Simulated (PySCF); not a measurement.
Gas-phase reaction: GaCl + 3 F = GaF₃ + Cl

Method: PySCF energies plus ideal-gas RRHO corrections (1 bar). † marks an energy on the PBE0/def2-TZVP geometry and frequencies; other levels use their own. MP2 and CCSD(T) freeze the core. 6-31G* has spherical d functions here. Open shells (unrestricted): F (multiplicity 2), Cl (multiplicity 2); the rest are closed-shell singlets. Spin-orbit splitting is ignored; it lowers the true energy and changes the entropy of F, Cl. B3LYP is the form with VWN-RPA correlation. Ga: all electrons, no relativistic terms. MP2 isn't extrapolated to the basis-set limit. CCSD(T) isn't extrapolated to the basis-set limit.

MP2/def2-TZVPP† gives ΔH°(298 K) = -1012 kJ.

Problem. What do CCSD(T)/def2-TZVPP†, HF/6-31G*, B3LYP/6-31G* give?

Solution. CCSD(T)/def2-TZVPP†: -927 kJ; HF/6-31G*: -600 kJ; B3LYP/6-31G*: -892 kJ. For scale, ΔH°(298 K) is -1012 kJ at this level, -910 kJ at ωB97M-V/def2-TZVP†, and runs from -1122 to -600 kJ over the 20 levels computed.
